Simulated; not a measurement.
```
Cd3As2
1.0
    4.37794     0.00000     0.00000
   -2.18897     3.79141     0.00000
    0.00000     0.00000     7.21886
As Cd
2 3
Cartesian
  0.00000   2.52761   1.60080
  2.18897   1.26380   5.61805
  0.00000   0.00000   0.00000
  0.00000   2.52761   4.52212
  2.18897   1.26380   2.69674
```

**Question.** Give the reciprocal lattice vectors (with 2π) and the volume of the Brillouin zone.

**Answer.** rows in 1/Å:
```
1.4352  0.8286  0.0000
0.0000  1.6572  0.0000
0.0000  0.0000  0.8704
```

Zone volume 2.070 Å⁻³.

**Question.** How many irreducible k-points remain of a Γ-centred 9×9×5 mesh, with time reversal?

**Answer.** 50 of 405.

Cell and atoms are relaxed ones (PBE, not spin-polarised, no dispersion term). The cell is a decorated prototype, which may or may not be a known phase. By spglib and pymatgen, symprec 0.01 Å.
